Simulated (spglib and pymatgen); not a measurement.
## Sr₂Bi₃ in Pnna

```cif
data_Bi12Sr8
_chemical_formula_sum 'Sr8 Bi12'
_space_group_name_H-M_alt 'Pnna'
_space_group_IT_number 52
_space_group_name_Hall '-P 2a 2bc'
_cell_length_a 15.68022
_cell_length_b 6.86928
_cell_length_c 6.66098
_cell_angle_alpha 90.000
_cell_angle_beta 90.000
_cell_angle_gamma 90.000
loop_
_atom_site_label
_atom_site_type_symbol
_atom_site_symmetry_multiplicity
_atom_site_Wyckoff_symbol
_atom_site_fract_x
_atom_site_fract_y
_atom_site_fract_z
_atom_site_occupancy
Sr1 Sr 4 c 0.75000 0.00000 0.05897 1
Sr2 Sr 4 d 0.00010 0.25000 0.25000 1
Bi1 Bi 4 d 0.57249 0.25000 0.25000 1
Bi2 Bi 8 e 0.15487 0.56321 0.07807 1
```

Task: Decompose the zone-centre vibrations into irreducible representations and say which are IR or Raman active.

Result: Point group mmm, 20 atoms in the primitive cell, 60 modes. Γ = 6Ag + 8B1g + 9B2g + 7B3g + 6Au + 8B1u + 9B2u + 7B3u. Acoustic: B1u + B2u + B3u. IR active: 7B1u + 8B2u + 6B3u. Raman active: 6Ag + 8B1g + 9B2g + 7B3g. Silent: 6Au. (Labels as in phonopy's character tables, standard setting.)

Coordinates from mp-31150 of the Materials Project (computed, not measured). Analysis: spglib and pymatgen, 0.01 Å.
